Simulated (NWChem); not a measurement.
System: C$_{2}$H$_{4}$O$_{3}$Si; SMILES [Si@H]1(O)CC(=O)O1

```xyz
10

O     -0.2169    -2.4436     0.2841
C     -0.0392    -1.2888     0.0655
C      1.2455    -0.4488     0.0230
Si     0.0654     0.9401    -0.4179
O     -0.2107     2.1966     0.6040
O     -1.0242    -0.3834    -0.2273
H      1.7597    -0.4235     0.9954
H      1.9560    -0.8137    -0.7334
H      0.0514     1.5196    -1.7745
H     -0.3062     2.0257     1.5460
```
Atoms are numbered in this order, from 1.

Computed with NWChem. Pople sets run with spherical d functions. Coordinates come from a PBE0/def2-SVP optimisation. Level MN15/6-31G*: energy and gradient on several grids; changes count from the extra-fine grid, which is no exact limit either.

```csv
grid,size of the energy change (μHa),largest change of a gradient component (μHa/bohr),"time, medium = 1 (rough)"
xcoarse,30000,4000,about 1
coarse,2000,300,about 1
medium,< 10,100,about 1
fine,< 10,< 30,about 1
xfine,< 10,< 30,3
```
